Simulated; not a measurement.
**2H-TaOS monolayer in a perpendicular field**

Wanted: the out-of-plane response of the 2H-TaOS monolayer. A positive field points along +c.

Program: an electronic-structure code. Level of theory: plane-wave DFT, RPBE-D3(BJ), built-in PAW, in the first sound run; inputs show where later runs differ. Results are calculated unless marked as measured.

## 1. The structure

The cell holds 3 atoms: 1 S, 1 Ta and 1 O. Cell: a = 3.182 Å, b = 3.182 Å, c = 21.068 Å, α = 90.0°, β = 90.0°, γ = 120.0°. Vacuum lies along c.

## 2. Relaxation

The starting cell is a guess, so the in-plane lattice and the atoms are relaxed first, with the slab cut off from its images along the normal. The program lengthens the vector along the normal by itself, so c and the volume that it reports differ from the typed ones.

File input.yaml:

```yaml
crystal:
  lattice:
    - [3.18206, 0.0, 0.0]
    - [-1.59103, 2.7557447964, 0.0]
    - [0.0, 0.0, 21.0681768082]
  atoms:
    - { symbol: S, position: [0.3333333333, 0.6666666667, 0.4271845676] }
    - { symbol: Ta, position: [0.0, 0.0, 0.514510165] }
    - { symbol: O, position: [0.3333333333, 0.6666666667, 0.5728154324] }
  periodic: [true, true, false]
kpoints:
  mp_grid: { grid: [12, 12, 1] }
hamiltonian:
  xc: rpbe
  dispersion: d3bj
scf:
  occupations: { method: fermi_dirac, width: 0.05 }
  convergence: { dr2_threshold: 1.0e-09 }
relax:
  f_tol: 0.004
  max_steps: 90
  cell: {}
output:
  write_potential: true
  write_density: true
  volumetric_format: npy
```

The run is started by

```console
$ dft run input.yaml --threads 2 --pin off --max-ram 3072MiB --backend cpu --events-out ev --progress --plain --runs-dir out
```

Numbers of over 12 decimals in the logs are rounded to 6 here.

Output:

```text
Warning: crystal.periodic: the lattice vector that does not repeat stood 0.000° off the slab's normal, 21.068 Å along it as the deck builds it. The run solves the slab on a vector along the normal, 29.936 Å long, with every atom where it was (on the deck's vector they left 18.00 Å outside them, and the widest stretch free of ions among them is 1.84 Å). A fractional position that the run reports is one of the run's ce [...]
Warning: relax.cell: scf.convergence.dr2_threshold = 1e-9 eV is looser than the 1.75667431476e-10 eV advised for a relaxation that steers and ends on the stress (1e-10 eV for each atom of the cell: 3, times the square of relax.cell.stress_2d_tol = 0.05 N/m over 13.1 Å (the atoms' height at the walk's start and 5 Å past either face), 3.826e-2 GPa, over a crystal's default 0.05). What an SCF threshold leaves in a stress goes as its square root, and in the free energy as the threshold itself, and one threshold admits the most on a small cell: [figures from the program's tests cut] Set scf.convergence.dr2_threshold to 1.75667431476e-10 eV or tighter. [rest of the remark cut]
crystal.periodic: the lattice vector that does not repeat stood 0.000° off the slab's normal, 21.068 Å along it as the deck builds it. The run solves the slab on a vector along the normal, 29.936 Å long, with every atom where it was (on the deck's vector they left 18.00 Å outside them, and the widest stretch free of ions among them is 1.84 Å). A fractional position that the run reports is one of the run's cell, which [...]
Engine: dft, x86_64-unknown-linux-gnu
Pseudopotentials: kind: paw
Pseudopotential: S, paw, valence charge 6, recommended cutoff 420 eV (normal), S.paw
Pseudopotential: Ta, paw, valence charge 13, recommended cutoff 420 eV (normal), Ta.paw
Pseudopotential: O, paw, valence charge 6, recommended cutoff 420 eV (normal), O.paw
Functional definition: RPBE
  parameter kappa = 0.804
  parameter beta = 0.066725
  exchange = rpbe_x(kappa = kappa, mu = beta*pi^2/3)
  correlation = pbe_c(beta = beta)
Crystal: 3 atoms, lattice volume = 262.510 Å³
Basis set: ecut = 420 eV, 5153 PW (Γ), exchange–correlation on 48×48×432 points (8 copies of the dense FFT grid, shifted against one another)
Bands: 17, of which v1, the nominal top of the filled ones, is band 13 counted from 1 (12 counted from 0)
Symmetry: 6 space group operations
Space group: P3m1 (ITA 156), of the structure as read, at distance tolerance 6.4e-5 Å
k-points: 19 of 144 (time reversal used)
Non-local potential: S, projectors of the file, l = 0: 2, l = 1: 2, l = 2: 2
Non-local potential: Ta, projectors of the file, l = 0: 3, l = 1: 2, l = 2: 2, l = 3: 1
Non-local potential: O, projectors of the file, l = 0: 2, l = 1: 2, l = 2: 1
PAW form: soft (Blöchl's): semilocal exchange-correlation on the pseudo side does not see the compensation charge
PAW frozen core: S, regenerated for the run's functional, and the local potential with it (the file was generated under x = pbe(κ = 0.804, μ = 0.219515), c = pbe(β = 0.066725))
PAW frozen core: Ta, regenerated for the run's functional, and the local potential with it (the file was generated under x = pbe(κ = 0.804, μ = 0.219515), c = pbe(β = 0.066725))
PAW frozen core: O, regenerated for the run's functional, and the local potential with it (the file was generated under x = pbe(κ = 0.804, μ = 0.219515), c = pbe(β = 0.066725))
PAW one-centre angular grid: S, 110 points (default); XC on 64 Gauss nodes
PAW one-centre angular grid: Ta, 590 points (default); XC on 64 Gauss nodes
PAW one-centre angular grid: O, 110 points (default); XC on 64 Gauss nodes
Initial density: superposition of atomic densities (neutral atoms: chi_scale 0, normalization atom), corrected by the library's trained network
Initial wavefunctions: pseudopotential atomic-orbital guess
Functional: x = rpbe, c = pbe(β = 0.066725)
SCF iter   1: F=—  HF=-11425.692122 eV  |F-HF|=—  |Δ(HF+E_count)|=         —  Δρ=2.96e-3  dr2=1.20e-1  ethr=1.77e-3  ⟨swp⟩=13.3  Hψ=2985  notcnv=0
preconditioner: auto → LDOS  [metal: Δε(μ)=0.018 eV  Ē_g=9.333 eV  σ=0.050 eV  W_gap=0.09  n_scr=16 (ndim 8)  ℏωp=9.4 eV  f_vac=0.783  D(μ)=3.81/eV (n_scr^D=14)  β→1.0]
SCF iter   2: F=—  HF=-11425.689065 eV  |F-HF|=—  |Δ(HF+E_count)|=   3.06e-3  Δρ=1.30e-3  dr2=1.18e-2  ethr=4.81e-4  ⟨swp⟩=3.4  Hψ=701  notcnv=0
SCF iter   3: F=—  HF=-11425.688426 eV  |F-HF|=—  |Δ(HF+E_count)|=   6.39e-4  Δρ=8.66e-4  dr2=1.17e-2  ethr=4.72e-5  ⟨swp⟩=3.4  Hψ=731  notcnv=0
SCF iter   4: F=—  HF=-11425.687725 eV  |F-HF|=—  |Δ(HF+E_count)|=   7.00e-4  Δρ=2.46e-4  dr2=3.39e-4  ethr=4.70e-5  ⟨swp⟩=2.1  Hψ=378  notcnv=0
SCF iter   5: F=—  HF=-11425.687981 eV  |F-HF|=—  |Δ(HF+E_count)|=   2.56e-4  Δρ=9.28e-5  dr2=2.68e-5  ethr=1.35e-6  ⟨swp⟩=3.3  Hψ=683  notcnv=0
SCF iter   6: F=—  HF=-11425.688034 eV  |F-HF|=—  |Δ(HF+E_count)|=   5.36e-5  Δρ=3.13e-5  dr2=2.56e-6  ethr=1.07e-7  ⟨swp⟩=3.2  Hψ=652  notcnv=0
SCF iter   7: F=—  HF=-11425.688039 eV  |F-HF|=—  |Δ(HF+E_count)|=   4.57e-6  Δρ=1.14e-5  dr2=3.61e-7  ethr=1.02e-8  ⟨swp⟩=3.5  Hψ=692  notcnv=0
SCF iter   8: F=—  HF=-11425.688041 eV  |F-HF|=—  |Δ(HF+E_count)|=   1.57e-6  Δρ=3.92e-6  dr2=6.42e-8  ethr=1.44e-9  ⟨swp⟩=3.1  Hψ=647  notcnv=0
SCF iter   9: F=—  HF=-11425.688041 eV  |F-HF|=—  |Δ(HF+E_count)|=   8.33e-8  Δρ=1.82e-6  dr2=1.16e-8  ethr=2.57e-10  ⟨swp⟩=3.8  Hψ=719  notcnv=0
SCF iter  10: F=—  HF=-11425.688041 eV  |F-HF|=—  |Δ(HF+E_count)|=   5.71e-8  Δρ=7.17e-7  dr2=1.66e-9  ethr=4.63e-11  ⟨swp⟩=2.9  Hψ=638  notcnv=0
SCF iter  11: F=-11425.688041 eV  HF=-11425.688041 eV  |F-HF|=1.61e-8  |Δ(HF+E_count)|=   3.26e-8  Δρ=2.93e-7  dr2=1.70e-10  ethr=4.00e-12  ⟨swp⟩=12.6  Hψ=2632  notcnv=0
SCF 1 converged in 11 iterations: F = -11425.688041 eV  dr2 = 1.70e-10
  greatest PAW one-centre occupation: 0.999 electrons in one spin orbital (limit 2), on the Ta atom at site 1 (counted from 0), in its partial waves of l = 0
relax step   1: F+E_penalty+E_count = -11425.68804081 eV  Δ(F+E_penalty+E_count) = +0.000e0 eV  max|allowed force component| = 3.702e0 eV/Å  Δτ_max = 0.0000 Å  P = -14.089 N/m  Ω = 262.510 Å³  fix = [c, alpha, beta]  reactions: c -0.000 N/m  (11 SCF iters, accepted)
Crystal: 3 atoms, lattice volume = 256.989 Å³
Basis set: ecut = 420 eV, 4949 PW (Γ), exchange–correlation on 48×48×432 points (8 copies of the dense FFT grid, shifted against one another)
Initial density: handed on by an earlier stage of this run
Initial wavefunctions: those handed on with the density
iter 1 solved again at ethr=9.63e-4 eV; its pass at ethr=3.10e-3 eV (dr2=2.41e-1 eV) is discarded
[...]
SCF iter   4: F=—  HF=-11426.587449 eV  |F-HF|=—  |Δ(HF+E_count)|=   5.84e-4  Δρ=3.57e-4  dr2=1.50e-3  ethr=3.36e-5  ⟨swp⟩=2.2  Hψ=438  notcnv=0
SCF iter   5: F=—  HF=-11426.587433 eV  |F-HF|=—  |Δ(HF+E_count)|=   1.61e-5  Δρ=1.23e-4  dr2=6.00e-5  ethr=5.98e-6  ⟨swp⟩=3.5  Hψ=618  notcnv=0
SCF iter   6: F=—  HF=-11426.587490 eV  |F-HF|=—  |Δ(HF+E_count)|=   5.70e-5  Δρ=4.34e-5  dr2=6.82e-6  ethr=2.40e-7  ⟨swp⟩=3.5  Hψ=693  notcnv=0
SCF iter   7: F=—  HF=-11426.587495 eV  |F-HF|=—  |Δ(HF+E_count)|=   5.25e-6  Δρ=1.79e-5  dr2=1.25e-6  ethr=2.73e-8  ⟨swp⟩=3.4  Hψ=598  notcnv=0
SCF iter   8: F=—  HF=-11426.587492 eV  |F-HF|=—  |Δ(HF+E_count)|=   2.89e-6  Δρ=5.61e-6  dr2=1.94e-7  ethr=5.02e-9  ⟨swp⟩=3.5  Hψ=655  notcnv=0
SCF iter   9: F=—  HF=-11426.587492 eV  |F-HF|=—  |Δ(HF+E_count)|=   9.77e-8  Δρ=1.80e-6  dr2=2.01e-8  ethr=7.75e-10  ⟨swp⟩=3.2  Hψ=629  notcnv=0
SCF iter  10: F=—  HF=-11426.587492 eV  |F-HF|=—  |Δ(HF+E_count)|=   2.23e-8  Δρ=5.67e-7  dr2=1.03e-9  ethr=8.05e-11  ⟨swp⟩=2.9  Hψ=622  notcnv=0
SCF iter  11: F=-11426.587492 eV  HF=-11426.587492 eV  |F-HF|=4.19e-9  |Δ(HF+E_count)|=   1.30e-8  Δρ=1.83e-7  dr2=5.67e-11  ethr=4.00e-12  ⟨swp⟩=13.6  Hψ=2756  notcnv=0
SCF 3 converged in 11 iterations: F = -11426.587492 eV  dr2 = 5.67e-11
relax step   3: F+E_penalty+E_count = -11426.58749228 eV  Δ(F+E_penalty+E_count) = -1.477e-1 eV  max|allowed force component| = 2.635e-1 eV/Å  Δτ_max = 0.0401 Å  P = +3.761 N/m  Ω = 233.445 Å³  energy of the carried Pulay correction = +8.739e-3 eV  fix = [c, alpha, beta]  reactions: c +0.000 N/m  (11 SCF iters, accepted)
[...]
relax step   4: F+E_penalty+E_count = -11426.61056232 eV  Δ(F+E_penalty+E_count) = -2.307e-2 eV  max|allowed force component| = 7.823e-2 eV/Å  Δτ_max = 0.0132 Å  P = -0.453 N/m  Ω = 240.713 Å³  energy of the carried Pulay correction = +6.459e-3 eV  fix = [c, alpha, beta]  reactions: c -0.000 N/m  (10 SCF iters, accepted)
[...]
relax step   5: F+E_penalty+E_count = -11426.61114545 eV  Δ(F+E_penalty+E_count) = -5.831e-4 eV  max|allowed force component| = 1.664e-2 eV/Å  Δτ_max = 0.0023 Å  P = -0.009 N/m  Ω = 240.114 Å³  energy of the carried Pulay correction = +6.644e-3 eV  fix = [c, alpha, beta]  reactions: c -0.000 N/m  (8 SCF iters, accepted)
[...]
relax step   6: F+E_penalty+E_count = -11426.61116974 eV  Δ(F+E_penalty+E_count) = -2.429e-5 eV  max|allowed force component| = 1.864e-3 eV/Å  Δτ_max = 0.0007 Å  P = -0.005 N/m  Ω = 240.064 Å³  energy of the carried Pulay correction = +6.660e-3 eV  fix = [c, alpha, beta]  reactions: c -0.000 N/m  (6 SCF iters, accepted)
[...]
relax step   7: F+E_penalty+E_count = -11426.60738245 eV  Δ(F+E_penalty+E_count) = +3.787e-3 eV  max|allowed force component| = 1.324e-3 eV/Å  Δτ_max = 0.0000 Å  P = -0.114 N/m  Ω = 240.064 Å³  fix = [c, alpha, beta]  reactions: c -0.000 N/m  stress off target by 1.14e-1 N/m on what of the cell is left free  SCF on the basis re-selected at this cell (its energy is not comparable with the rows above)  (7 SCF iters)
[...]
relax step   8: F+E_penalty+E_count = -11426.60747678 eV  Δ(F+E_penalty+E_count) = -9.433e-5 eV  max|allowed force component| = 1.663e-4 eV/Å  Δτ_max = 0.0004 Å  P = +0.002 N/m  Ω = 239.845 Å³  energy of the carried Pulay correction = +6.892e-5 eV  fix = [c, alpha, beta]  reactions: c +0.000 N/m  (6 SCF iters, accepted)
iter 1 solved again at ethr=2.68e-7 eV; its pass at ethr=3.10e-3 eV (dr2=6.69e-5 eV) is discarded
SCF iter   1: F=—  HF=-11426.607288 eV  |F-HF|=—  |Δ(HF+E_count)|=         —  Δρ=2.62e-6  dr2=4.30e-9  ethr=2.68e-7  ⟨swp⟩=6.8  Hψ=5018  notcnv=0
eigensolver tolerance schedule: the retry pair's looser diagonalisation over-reported the residual by 15570.17 of it (diagonalisation noise at an unbounded share of the residual, at the tolerance the schedule requests for it); recorded, not acted on — ethr = c·dr2/N_el stays at c = 1.0e-1
preconditioner: auto → LDOS  [metal: Δε(μ)=0.007 eV  Ē_g=10.706 eV  σ=0.050 eV  W_gap=0.04  n_scr=16 (ndim 8)  ℏωp=9.9 eV  f_vac=0.791  D(μ)=3.12/eV (n_scr^D=14)  β→1.0]
SCF iter   2: F=—  HF=-11426.607406 eV  |F-HF|=—  |Δ(HF+E_count)|=   1.18e-4  Δρ=1.67e-6  dr2=5.56e-9  ethr=1.72e-11  ⟨swp⟩=6.8  Hψ=1401  notcnv=0
SCF iter   3: F=-11426.607406 eV  HF=-11426.607406 eV  |F-HF|=1.46e-9  |Δ(HF+E_count)|=   8.76e-9  Δρ=4.82e-7  dr2=5.99e-10  ethr=4.00e-12  ⟨swp⟩=15.9  Hψ=3466  notcnv=0
SCF 9 converged in 3 iterations: F = -11426.607406 eV  dr2 = 5.99e-10
relax step   9: F+E_penalty+E_count = -11426.60740638 eV  Δ(F+E_penalty+E_count) = +7.040e-5 eV  max|allowed force component| = 1.671e-4 eV/Å  Δτ_max = 0.0000 Å  P = +0.001 N/m  Ω = 239.845 Å³  fix = [c, alpha, beta]  reactions: c +0.000 N/m  stress off target by 7.24e-4 N/m on what of the cell is left free  SCF on the basis re-selected at this cell (its energy is not comparable with the rows above)  (3 SCF iters)
basis re-selected at this cell: Δ(F+E_penalty+E_count) = +7.040e-5 eV, ΔP = -0.001 N/m vs the last step (what re-selecting the basis moved, of the pressure what is left beyond the Pulay correction that the steps carried, after the strain that the cell walked since its last selection, with what the two solves' SCF thresholds leave and, on support functions, any second-order correction that the steps lacked; it is no m [...]
SCF converged after 3 iterations
Free energy (F): -11426.607406 eV
Harris-Foulkes:  -11426.607406 eV  (|F-HF|=1.46e-9)
Internal energy: -11426.582509 eV  (E = F + TS)
E sigma→0 (E₀):  -11426.594958 eV
Entropy (-TS):   -0.024898 eV (-8.299 meV/atom)
Fermi energy:    -5.863107 eV
--- Per-component energies (eV) ---
  E_band       = -602.303679
  E_kinetic    = 652.914482
  E_local      = -45087.220248  (includes V_loc(G=0)·N_el)
  E_nonlocal   = 89.262404
  E_hartree    = 22141.595277
  E_xc         = -392.074713
  E_vxc        = -388.029106  (∫ρ·V_xc dr)
  E_paw        = -9172.168192  (= ΣΔE_a)
  E_vpaw       = -152.423625  (= ΣTr[D̂ρ^β])
  E_aug_tail   = 0.002599  (compensation charges beyond the density's cutoff)
  E_ewald      = 20346.075873
  E_disp       = -4.884695  (pairwise vdW)
  E_core_change = -0.085296  (= ΣΔE_core)
  E_smearing   = -0.024898  (= −TS)
  E_closure    = -0.000000  (closes the sum)
  Σ components = -11426.607406   (vs F -11426.607406, Δ=0.00e0)
--- Forces (eV/Å), atoms counted from 1 ---
  atom   1  S      0.00000000    -0.00000000    -0.00016703
  atom   2  Ta     0.00000000    -0.00000000     0.00013912
  atom   3  O      0.00000000    -0.00000000     0.00002801
  max |Σ_I F_I| component: 1.11e-7 eV/Å
--- 2D stress c σ (N/m, compression-positive) ---
        0.000724       0.000000       0.000000
        0.000000       0.000724       0.000000
        0.000000       0.000000       0.000000
  P = ½ c Tr σ = 0.0007 N/m
--- Band table (eV; the first three rows and the last of 19) ---
  k-point 0: bands = [... 9 lower, -8.6028, -6.8721, -6.8721, -4.6018, -2.0517, -2.0517, -1.7230, -1.7230]
  k-point 1: bands = [... 9 lower, -8.5522, -7.2238, -6.9736, -4.7094, -2.2655, -2.1105, -1.8964, -1.4726]
  k-point 2: bands = [... 9 lower, -8.7131, -7.8085, -7.1752, -5.1585, -2.4660, -2.1451, -1.8949, -0.9294]
  k-point 18: bands = [... 9 lower, -10.2989, -9.3899, -8.1744, -5.5700, -2.6893, -1.2660, -0.0874, 0.4659]
  the weakly bound empty levels are not read free of the cell's end (no_gap_told)
--- Relaxed structure (7 steps of the walk, 7 accepted, 2 SCFs on fresh bases) ---
  F+E_penalty+E_count = -11426.60740638 eV   max|allowed force component| = 1.671e-4 eV/Å   (the final SCF, on the basis selected at the relaxed cell)
  cell:  # Å, volume = 239.8451 Å³
    - [3.041590, 0.0, 0]
    - [-1.520795, 2.634094, 0]
    - [0, 0, 29.936354]
  atoms:
    - { symbol: S, position: [0.333333, 0.666667, 0.305928] }
    - { symbol: Ta, position: [-6.085108999149616e-19, -3.700743415524894e-17, 0.361221] }
    - { symbol: O, position: [0.333333, 0.666667, 0.398711] }
```

Wall time 62 s (2 threads of AMD EPYC 7R43, shared host); peak memory 0.54 GiB; 2 min of CPU time.

The steps of the relaxation:

```
step  energy less that of the first step (eV)  largest force component (eV/Å)  volume (Å³)
   1                                   0.0000                          3.7017       262.51
   2                                  -0.7518                          1.1652       256.99
   3                                  -0.8995                          0.2635       233.44
   4                                  -0.9225                          0.0782       240.71
   5                                  -0.9231                          0.0166       240.11
   6                                  -0.9231                          0.0019       240.06
  7*                                  -0.9193                          0.0013       240.06
   8                                  -0.9194                          0.0002       239.85
  9*                                  -0.9194                          0.0002       239.85
```

Relaxation steps marked * repeat the geometry before them on a plane-wave basis chosen anew for their cell, so energy and pressure can jump there.

Forces are held to the 6 operations that the run works with; a distortion that breaks them can't arise in this run.

```
cell as run  before  after  change
      a (Å)   3.182  3.042  -4.4 %
      b (Å)   3.182  3.042  -4.4 %
```

The atoms that moved most (Å, along periodic axes as changes of fractional coordinates times the final cell, across vacuum about the mean position):

```
atom     dx     dy      dz  length
  S1  0.000  0.000   0.158   0.158
  O3  0.000  0.000  -0.132   0.132
 Ta2  0.000  0.000  -0.026   0.026
```

Final coordinates:

```
S Ta O
1.0
     3.04159    0.00000    0.00000
    -1.52080    2.63409    0.00000
     0.00000    0.00000   29.93635
S Ta O
1 1 1
Direct
  0.33333 0.66667 0.30593
  0.00000 0.00000 0.36122
  0.33333 0.66667 0.39871
```

This step gave:

- energy at zero smearing: -11426.5950 eV

The lattice constant a goes from 3.182 to 3.042 Å.

(Part 1 of 3 ends here.)

[Logs are printed without paths, hosts, clocks, repeated set-up lines and the standing remarks that a program may print on its own settings, such as how far it seeks lower states.]

[Hosts, paths, dates, database ids (printed as entryN), source tags and the programs' standing remarks are cut or masked in the printed files.]

[Maps of the electrostatic potential energy from the program leave out the sawtooth potential of an applied field or a dipole correction, so their vacuum need not be flat; planar profiles and work functions include it.]
